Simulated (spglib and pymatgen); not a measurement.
## Fe5SiB2: a form to analyse

A powder of Fe5SiB2 is tetragonal.

Simulated powder pattern, Fe Kα, λ = 1.93735 Å (kinematic, ideal powder, no thermal factors, no anomalous dispersion; the 18 strongest lines at most, above 1 %, up to 2θ = 90°):

```
2θ (°)  I/Imax (%)
------  ----------
21.73          1.8
28.79          3.6
36.36          6.4
41.18          3.4
44.29           17
47.03          9.1
47.69           79
53.69           45
57.92          100
59.64           21
62.06           70
67.56           55
68.86          5.9
75.71           12
```

Question: What lattice and cell parameters give these lines?

Answer: Centring I, a = b = 5.510 Å, c = 10.280 Å, α = β = γ = 90.00°. Lines: 21.73° (002), 28.79° (110), 36.36° (112), 41.18° (200), 44.29° (004), 47.03° (202), 47.69° (211), 53.69° (114), 57.92° (213), 59.64° (220), 62.06° (204), 67.56° (310), 68.86° (006), 75.71° (215). The structure behind the pattern has space group I4/mcm (No. 140); the lines alone need not fix it.

Coordinates from mp-1105372 of the Materials Project (computed, not measured). Analysis: spglib and pymatgen, 0.01 Å.
